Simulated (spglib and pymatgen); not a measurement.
PrSi₂ structure problem

The cell below is in an arbitrary setting: basis, origin, orientation and order of atoms are not standard.

```cif
data_Pr2Si4
_chemical_formula_sum 'Pr2 Si4'
_space_group_name_H-M_alt 'P 1'
_space_group_IT_number 1
_cell_length_a 7.42955
_cell_length_b 13.53674
_cell_length_c 7.42955
_cell_angle_alpha 24.355
_cell_angle_beta 33.908
_cell_angle_gamma 24.355
loop_
_space_group_symop_operation_xyz
  'x, y, z'
loop_
_atom_site_label
_atom_site_type_symbol
_atom_site_fract_x
_atom_site_fract_y
_atom_site_fract_z
_atom_site_occupancy
Pr1 Pr 0.59921 0.05688 0.83947 1
Pr2 Pr 0.09921 0.80688 0.33947 1
Si1 Si 0.59921 0.64290 0.83947 1
Si2 Si 0.59921 0.47086 0.83947 1
Si3 Si 0.09921 0.22086 0.33947 1
Si4 Si 0.09921 0.39290 0.33947 1
```

Question: Determine the space group and list the independent atoms.

Answer: Tetragonal, point group 4/mmm, Pearson symbol tI12; the primitive cell holds 6 atoms. Sites, in one of the equivalent choices of origin:

Space group I4₁/amd, origin choice 1 (No. 141); a = 4.3330 Å, b = 4.3330 Å, c = 13.5367 Å, α = 90.00°, β = 90.00°, γ = 90.00°

```tsv
atom	site	symmetry	x	y	z
Pr	4a	-4m2	0.0000	0.0000	0.0000
Si	8e	2mm.	0.0000	0.0000	0.4140
```

The structure is the DFT-relaxed one (GGA, GGA+U or r2SCAN) of Materials Project entry mp-27760. Worked out with spglib and pymatgen to 0.01 Å.
